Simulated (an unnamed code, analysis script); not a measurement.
# Easy axis and orbital moments of Sr2NiWO6, part 3 of 3

Aim: the energy of Sr2NiWO6 against the direction of its moments, and how it hangs on mesh and method.

unnamed code; PBEsol with U = 6 eV on Ni d (ortho-atomic projectors), PAW set soft_1 (files made for PBE).

So far, largest orbital moment of the d or f shell (μB): step 3 (moments along [001], mesh 3×3×3) 0.180; step 4 (direction [100]) 0.177; step 5 (direction [110]) 0.177; step 6 (k-mesh 4×4×4) 0.180.

## (7) Force theorem on 4×4×4

Level of this step: unnamed-code DFT, anisotropy from one collinear run by second variation and the force theorem; PBEsol+U, PAW set soft_1; PAW set soft_1 (unnamed code).

The force theorem adds spin–orbit coupling to the states of one collinear run, with charge and longitudinal magnetisation frozen, and gives all directions at once.

Contents of input.yaml:

```yaml
crystal:
  lattice:
    - [-2.77855, 2.77855, 3.95655]
    - [2.77855, -2.77855, 3.95655]
    - [2.77855, 2.77855, -3.95655]
  atoms:
    - { symbol: Sr, position: [0.75, 0.25, 0.5] }
    - { symbol: Sr, position: [0.25, 0.75, 0.5] }
    - { symbol: Ni, position: [0.0, 0.0, 0.0], spin: 1.69 }
    - { symbol: W, position: [0.5, 0.5, 0.0] }
    - { symbol: O, position: [0.227, 0.289, 0.516] }
    - { symbol: O, position: [0.289, 0.773, 0.062] }
    - { symbol: O, position: [0.773, 0.711, 0.484] }
    - { symbol: O, position: [0.711, 0.227, 0.938] }
    - { symbol: O, position: [0.255, 0.255, 0.0] }
    - { symbol: O, position: [0.745, 0.745, 0.0] }
magnetization:
  spin_polarized: true
kpoints:
  mp_grid: { grid: [4, 4, 4] }
hamiltonian:
  xc: pbesol
  hubbard:
    projectors: ortho-atomic
    sites: [{ species: Ni, l: d, u_eff: 6.0 }]
  pseudopotentials: { kind: paw, paw: { folder: soft_1 }, xc_functional: pbe }
scf:
  occupations: { method: fermi_dirac, width: 0.05 }
  max_iter: 120
  convergence: { dr2_threshold: 1.0e-08 }
basis:
  ecutwfc: 420.0
output:
  eigenstates:
    nscf_kmesh: { grid: [4, 4, 4] }
    top_band: c78
    magnetocrystalline_anisotropy:
      directions:
        - [0.0, 0.0, 1.0]
        - [1.0, 0.0, 0.0]
        - [0.707107, 0.707107, 0.0]
        - [0.707107, 0.0, 0.707107]
checkpoint:
  read: start
```

Started as:

```console
$ dft run input.yaml --threads 1 --pin off --max-ram 2560MiB --backend cpu --events-out ev --progress --plain --runs-dir out
```

Numbers of over 12 decimals in the logs are rounded to 6 here.

The program printed:

```text
Warning: checkpoint.read: spin seed differs: saved <digest>, current <digest>; the loaded state replaces the seed-built initial guess (but the starting_ns of a DFT+U solve that opens without the state's occupation matrices), so the run may converge into the producing seed's basin, or, where the symmetry group that follows from this deck's starting moments and starting_ns does not hold the saved magnetisation, lose th [...]
[...]
Crystal: 10 atoms, lattice volume = 122.184 Å³
Basis set: ecut = 420 eV, 2421 PW (Γ)
Bands: 55, of which v1, the nominal top of the filled ones, is band 44 counted from 1 (43 counted from 0)
Symmetry: 8 space group operations
[...]
k-points: 14 of 64
[...]
SCF iter   1: F=—  HF=-26419.377035 eV  |F-HF|=—  |Δ(HF+E_count)|=         —  Δρ=2.94e-6 (↑1.74e-6 ↓2.94e-6)  dr2=2.33e-8  dr2_m=7.25e-10  M=2.000 μB ∫|m|=2.056 μB  β_m=0.30  ethr=2.03e-6  ⟨swp⟩=3.5  Hψ=11677  notcnv=0
eigensolver tolerance schedule: the retry pair's looser diagonalisation over-reported the residual by 76578.46 of it (diagonalisation noise at an unbounded share of the residual, at the tolerance the schedule requests for it); recorded, not acted on — ethr = c·dr2/N_el stays at c = 1.0e-1
[...]
SCF iter   2: F=—  HF=-26419.377030 eV  |F-HF|=—  |Δ(HF+E_count)|=   4.57e-6  Δρ=1.98e-6 (↑1.58e-6 ↓1.98e-6)  dr2=1.28e-8  dr2_m=8.49e-11  M=2.000 μB ∫|m|=2.056 μB  β_m=0.24  ethr=2.65e-11  ⟨swp⟩=4.7  Hψ=5083  notcnv=0
SCF iter   3: F=-26419.377030 eV  HF=-26419.377030 eV  |F-HF|=3.64e-9  |Δ(HF+E_count)|=   1.81e-9  Δρ=1.19e-6 (↑9.02e-7 ↓1.19e-6)  dr2=4.33e-9  dr2_m=4.11e-11  M=2.000 μB ∫|m|=2.056 μB  ethr=1.14e-11  ⟨swp⟩=5.7  Hψ=3793  notcnv=0
SCF 1 converged in 3 iterations: F = -26419.377030 eV  dr2 = 4.33e-9
[...]
Symmetry: 2 space group operations
k-points: 36 of 64
[...]
NSCF: frozen V_eff on 14 k-points
Magnetocrystalline anisotropy: 0 of 14 k-points coupled
Magnetocrystalline anisotropy: 14 of 14 k-points coupled
WARN: output.eigenstates.magnetocrystalline_anisotropy: its error can be most of it. The directions' energies differ by 1.06e-5 eV, and taking the induced magnetisation to first order in the spin–orbit coupling leaves an estimated error of 4.44e-5 eV. Compare self-consistent runs with magnetization.spin_orbit
SCF converged after 3 iterations
Magnetization: 2.0000 μB (45.0000 up, 43.0000 down)
Absolute magnetization: 2.0520 μB (∫|ρ↑−ρ↓|, with the PAW one-centre terms)
[...]
Per-site moments (μB) at R_I (Å): [(-0.000920793, 1.081956), (-0.000920793, 1.081956), (1.693853, 0.83235920625), (0.021727, 0.790928), (0.035393, 0.790928), (0.035393, 0.790928), (0.035393, 0.790928), (0.035393, 0.790928), (0.034820, 0.79971766875), (0.034820, 0.79971766875)]
Free energy (F): -26419.377030 eV
[...]
Internal energy: -26419.377030 eV  (E = F + TS)
E sigma→0 (E₀):  -26419.377030 eV
Fermi energy:    11.761760 eV
[...]
--- Band table (eV; the first three rows and the last of 28) ---
  k-point 0 ↑: bands = [... 40 lower, 9.4696, 9.4696, 9.7451, 9.9439, 9.9439, 13.2989, 13.2989, 13.4433, ... 7 higher]
  k-point 1 ↑: bands = [... 40 lower, 9.1620, 9.5239, 9.5659, 9.8254, 9.9277, 13.2094, 13.6375, 13.7257, ... 7 higher]
  k-point 2 ↑: bands = [... 40 lower, 9.0807, 9.1325, 9.3102, 9.5914, 9.9031, 13.1371, 14.0223, 14.0457, ... 7 higher]
  k-point 13 ↓: bands = [... 40 lower, 9.6367, 9.6367, 9.8420, 13.0577, 13.9711, 14.0573, 14.0944, 14.0944, ... 7 higher]
Occupation matrices written to <dir>
```

Elapsed: 3.6 min, on 1 thread of Arm Neoverse V1, shared host; peak memory 1 GiB.

magnetocrystalline_anisotropy.tsv, one line in 2:

```text
# direction_x	direction_y	direction_z	energy_mev	energy_tetrahedra_mev	beyond_first_order_mev	atom_0_mev	atom_1_mev	atom_2_mev	atom_3_mev	atom_4_mev	atom_5_mev	atom_6_mev	atom_7_mev	atom_8_mev	atom_9_mev	orbital_0_along_direction_mub	orbital_1_along_direction_mub	orbital_2_along_direction_mub	orbital_3_along_direction_mub	orbital_4_along_direction_mub	orbital_5_along_direction_mub	orbital_6_along_direction_mub	orbital_7_along_direction_mub	orbital_8_along_direction_mub	orbital_9_along_direction_mub
# format = dft-magnetocrystalline-anisotropy/3
# nscf_kmesh_grid = 4 4 4
# nscf_kmesh_shift = 0 0 0
# n_bands = 122
# occupation_method = fermi_dirac
# smearing_width_ev = 0.05
# xc_rung = gga
# a1_ang = -2.77855 2.77855 3.95655
# a2_ang = 2.77855 -2.77855 3.95655
# a3_ang = 2.77855 2.77855 -3.95655
# atom = 0 Sr 0.75 0.25 0.5
# atom = 1 Sr 0.25 0.75 0.5
# atom = 3 W 0.5 0.5 0
# atom = 5 O 0.289 0.773 0.062
# atom = 7 O 0.711 0.227 0.938
# atom = 9 O 0.745 0.745 0
# kernel_scale = 1.01596
# bands_end_over_fermi_ev = 34.3427
# easy_direction_tetrahedra = 0
1	0	0	0.0101905	0.0101905	0.0405519	1.51529e-05	1.51594e-05	0.0127778	-0.00105879	-0.0008272	-0.000709125	-0.0008272	-0.000709125	0.00138519	0.00138519	3.32975e-05	3.32975e-05	0.182964	-0.00237749	-0.000836649	-0.00100944	-0.000836649	-0.00100944	-0.0020053	-0.0020053
0.707107	0	0.707107	0.00474519	0.00474518	0.0444107	7.55141e-06	7.55555e-06	0.00624482	-0.000560097	-0.000413143	-0.000354115	-0.000413143	-0.000354116	0.000692952	0.000692952	3.71443e-05	3.71443e-05	0.184774	-0.00206457	-0.00139924	-0.0014856	-0.00139924	-0.0014856	-0.000987869	-0.000987869
```

The spin–orbit runs not shown (4) differ from those above in the direction alone.

## (8) Analysis

Directions (Cartesian, up to a sign that does not matter): [001] = (0, 0, 1); [100] = (1, 0, 0); [110] = (0.707, 0.707, 0); 45 degrees from [001] = (0.707, 0, 0.707).

Energies by direction:

```
         method           basis   mesh  smearing (eV)  E [001] (meV/cell)  E [100] (meV/cell)  E [110] (meV/cell)  E 45 degrees from [001] (meV/cell)  cost of the runs that converged (core minutes)
self-consistent  PAW set soft_1  3x3x3           0.05                   0              0.0112              0.0114                              0.0055                                           8.733
self-consistent  PAW set soft_1  4x4x4           0.05                   0              0.0094              0.0095                              0.0045                                           20.85
  force theorem  PAW set soft_1  4x4x4           0.05                   0              0.0102              0.0106                              0.0047                                           3.536
```

Atoms are numbered from 1 in the order of the input (the log counts from 0); those that repeat these sizes, with either sign, are left out. Spin and orbital moments of the d and f shells:

```
         method           basis   mesh              direction      atom  shell spin along it (μB)  orbital moment along it (μB)
self-consistent  PAW set soft_1  3x3x3                  [001]  Ni no. 3                     1.663                        0.1803
self-consistent  PAW set soft_1  3x3x3                  [100]  Ni no. 3                     1.663                        0.1765
self-consistent  PAW set soft_1  3x3x3                  [110]  Ni no. 3                     1.663                        0.1767
self-consistent  PAW set soft_1  3x3x3  45 degrees from [001]  Ni no. 3                     1.663                        0.1783
self-consistent  PAW set soft_1  4x4x4                  [001]  Ni no. 3                     1.664                        0.1802
self-consistent  PAW set soft_1  4x4x4                  [100]  Ni no. 3                     1.664                        0.1765
self-consistent  PAW set soft_1  4x4x4                  [110]  Ni no. 3                     1.664                        0.1766
self-consistent  PAW set soft_1  4x4x4  45 degrees from [001]  Ni no. 3                     1.664                        0.1782
```

## (9) Outcome

```json
{
 "easy direction among those tried, spin–orbit part": "[001]",
 "hardest less easiest direction, mesh 4x4x4": "0.0095 meV a cell of 10 atoms",
 "orbital moment of Ni no. 3 along its axis, moments [001]": "0.180 μB"
}
```

In words: The easy direction among those tried is [001], by 0.0095 meV a cell against the hardest one tried, on the mesh 4x4x4. All levels agree on the spin–orbit part's easy direction. E([100]) − E([001]) runs from 0.0094 to 0.0112 meV over the levels, while their cost spans 3.5 to 21 core minutes. The program marks its force-theorem result as in doubt. On Ni no. 3 the orbital moment's part along the typed axis, for moments [001], is parallel to the spin, 11 % of it. The computed spin is that inside the atom's sphere, and the spin state or order of the run can differ from the sample's. Where the measured value is a saturation moment an atom, the cell's net moment is the closer match: 2 μB a magnetic atom. Under a U each direction can settle in its own orbital filling, and a small difference of fillings would enter these energies unseen. Magnetic dipole terms are not in these energies. Point dipoles of the size of the site spins, for a spherical sample, add under 0.002 meV. All of this holds for the ferromagnetic order, the only one run; whether the real compound orders so, or at all, is not tested, and the easy axis hangs on it.

Calculation against experiment:

```
        quantity  measured  spin moment (collinear run)  spin plus orbital moment (spin–orbit run)
moment (Ni) (μB)       1.9               1.69 (-10.8 %)                              1.87 (-1.8 %)
```

Measured values from arxiv:2303.14370 (2023).

How well it matches: For the moment, of the levels listed nearest comes spin plus orbital moment (spin–orbit run) (-1.8 %) and farthest spin moment (collinear run) (-10.8 %). No cell relaxation is part of this session.

[Logs and program files are shortened in this print: banners, set-up blocks, solver, clock and traceback lines can be left out without a mark of their own.]

[Logs are printed without paths, hosts, clocks, repeated set-up lines and the standing remarks that a program may print on its own settings, such as how far it seeks lower states.]

[Hosts, paths, dates, database ids (printed as entryN), source tags and the programs' standing remarks are cut or masked in the printed files.]
